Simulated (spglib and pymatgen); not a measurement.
Space group Amm2 (No. 38); a = 4.1585 Å, b = 8.3190 Å, c = 14.8937 Å, α = 90.00°, β = 90.00°, γ = 90.00°

| atom | site | symmetry | x | y | z |
|---|---|---|---|---|---|
| La | 2a | mm2 | 0.0000 | 0.0000 | 0.1702 |
| La | 2a | mm2 | 0.0000 | 0.0000 | 0.6705 |
| La | 4e | m.. | 0.5000 | 0.2479 | 0.3316 |
| Br | 2a | mm2 | 0.0000 | 0.0000 | 0.9325 |
| Br | 4e | m.. | 0.5000 | 0.2526 | 0.0666 |
| Cl | 2a | mm2 | 0.0000 | 0.0000 | 0.4279 |
| O | 2b | mm2 | 0.5000 | 0.5000 | 0.7505 |
| O | 2b | mm2 | 0.5000 | 0.5000 | 0.2506 |
| O | 4d | m.. | 0.0000 | 0.2490 | 0.2506 |

### Question
Decompose the zone-centre vibrations into irreducible representations and say which are IR or Raman active.

### Answer
Point group mm2, 12 atoms in the primitive cell, 36 modes. Γ = 12A1 + 3A2 + 9B1 + 12B2. Acoustic: A1 + B1 + B2. IR active: 11A1 + 8B1 + 11B2. Raman active: 11A1 + 3A2 + 8B1 + 11B2. Silent: none. (Labels as in phonopy's character tables, standard setting.)

The structure is the DFT-relaxed one (GGA, GGA+U or r2SCAN) of Materials Project entry mp-1223049. By spglib and pymatgen, symprec 0.01 Å.
